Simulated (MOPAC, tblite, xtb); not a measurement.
Dimer C6F6 ··· CH3Br (SMILES Fc1c(F)c(F)c(F)c(F)c1F and CBr) at R = 3.51 Å between the centres of mass, closest contact 2.91 Å (lowest of the rigid-body minima from ten starts at GFN2-xTB). Geometry in Å and degrees:

```
C
F 1 1.3315
C 1 1.3882 2 119.95
F 3 1.3314 1 119.92 2 0.01
C 1 1.3883 2 120.04 3 -179.99
F 5 1.3314 1 119.99 2 -0.01
C 3 1.3883 4 120.06 1 -180.00
F 7 1.3315 3 120.04 4 -0.01
C 7 1.3883 8 119.99 3 -180.00
F 9 1.3315 7 120.03 8 0.01
C 9 1.3882 10 119.96 7 -179.99
F 11 1.3314 9 119.94 10 -0.01
H 6 2.9125 5 91.83 1 67.79
C 13 1.0842 6 135.70 5 -8.14
H 14 1.0842 13 111.23 6 -73.48
H 14 1.0842 13 111.23 15 -124.60
Br 14 1.9574 13 107.64 16 -117.70
```

Methods: GFN2-xTB (tblite); PM7, restricted, heats of formation (MOPAC); PM3, restricted, heats of formation (MOPAC); GFN1-xTB (xtb).

Question: What interaction energy does each level give?

Answer: 
```tsv
method	E_int / kcal/mol
GFN2-xTB	-4.89
PM7	-4.30
GFN1-xTB	-2.36
PM3	0.33
```
